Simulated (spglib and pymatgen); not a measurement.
**Dy₃InN structure problem**

```
Dy3InN
1.0
    4.79207     0.00000     0.00000
    0.00000     4.79207     0.00000
    0.00000     0.00000     4.79207
Dy In N
3 1 1
Direct
  0.50000   0.50000   0.00000
  0.00000   0.50000   0.50000
  0.50000   0.00000   0.50000
  0.00000   0.00000   0.00000
  0.50000   0.50000   0.50000
```

Problem. Compute the reciprocal basis b1, b2, b3 (a_i·b_j = 2π δ_ij).

Solution. rows in 1/Å:
```
1.3112  0.0000  0.0000
0.0000  1.3112  0.0000
0.0000  0.0000  1.3112
```

Zone volume 2.254 Å⁻³.

Problem. Reduce the Γ-centred 6×6×6 Monkhorst–Pack mesh by symmetry and time reversal: how many points are left?

Solution. 20 of 216.

Problem. Give a standard band path and its points in this reciprocal basis.

Solution. This is not unique; one that fits is the path of Hinuma et al. (seekpath, lattice type cP2): Γ–X, X–M, M–Γ, Γ–R, R–X, R–M.

| point | k1 | k2 | k3 |
|---|---|---|---|
| Γ | 0.0000 | 0.0000 | 0.0000 |
| X | 0.0000 | 0.5000 | 0.0000 |
| M | 0.5000 | 0.5000 | 0.0000 |
| R | 0.5000 | 0.5000 | 0.5000 |

Structure: Materials Project mp-31056, relaxed with DFT. (spglib and pymatgen; tolerance 0.01 Å.)
